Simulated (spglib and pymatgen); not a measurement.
Space group P2₁/c (No. 14); a = 8.127 Å, b = 7.346 Å, c = 11.790 Å, α = γ = 90.00°, β = 96.02°

```
atom  site  symmetry       x       y       z
----  ----  --------  ------  ------  ------
Cs      4e         1  0.3490  0.1656  0.4258
Cs      4e         1  0.0498  0.3793  0.1554
Cs      4e         1  0.6238  0.1786  0.1934
Sc      4e         1  0.1512  0.9186  0.0654
O       4e         1  0.2407  0.6731  0.0428
O       4e         1  0.0974  0.4431  0.4150
O       4e         1  0.2864  0.0519  0.1851
```

Primitive lattice vectors (Å):
```
 8.1268   0.0000   0.0000
 0.0000   7.3459   0.0000
-1.2371   0.0000  11.7249
```

Task: Give the reciprocal lattice vectors (with 2π) and the volume of the Brillouin zone.

Result: rows in 1/Å:
```
0.7731  0.0000  0.0816
0.0000  0.8553  0.0000
0.0000  0.0000  0.5359
```

Zone volume 0.3544 Å⁻³.

Task: Reduce the Γ-centred 4×4×2 Monkhorst–Pack mesh by symmetry and time reversal: how many points are left?

Result: 18 of 32.

Structure: Materials Project mp-768976, relaxed with DFT. (spglib and pymatgen; tolerance 0.01 Å.)
